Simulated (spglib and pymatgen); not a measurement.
Ta₂Cd₂O₇: a form to analyse

```
Ta2Cd2O7
1.0
    0.00000     5.20473     5.20473
    5.20473     0.00000     5.20473
    5.20473     5.20473     0.00000
Ta Cd O
4 4 14
Direct
  0.62500   0.62500   0.62500
  0.12500   0.62500   0.62500
  0.62500   0.62500   0.12500
  0.62500   0.12500   0.62500
  0.12500   0.12500   0.12500
  0.62500   0.12500   0.12500
  0.12500   0.12500   0.62500
  0.12500   0.62500   0.12500
  0.55715   0.55715   0.94285
  0.30715   0.30715   0.69285
  0.94285   0.94285   0.55715
  0.69285   0.69285   0.30715
  0.94285   0.55715   0.55715
  0.69285   0.30715   0.30715
  0.55715   0.94285   0.94285
  0.30715   0.69285   0.69285
  0.55715   0.94285   0.55715
  0.30715   0.69285   0.30715
  0.94285   0.55715   0.94285
  0.69285   0.30715   0.69285
  0.25000   0.25000   0.25000
  0.00000   0.00000   0.00000
```

Problem. Compute the reciprocal basis b1, b2, b3 (a_i·b_j = 2π δ_ij).

Solution. rows in 1/Å:
```
-0.6036   0.6036   0.6036
 0.6036  -0.6036   0.6036
 0.6036   0.6036  -0.6036
```

Zone volume 0.8797 Å⁻³.

Problem. How many irreducible k-points remain of a Γ-centred 6×6×6 mesh, with time reversal?

Solution. 16 of 216.

The structure is the DFT-relaxed one (GGA, GGA+U or r2SCAN) of Materials Project entry mp-5548. By spglib and pymatgen, symprec 0.01 Å.
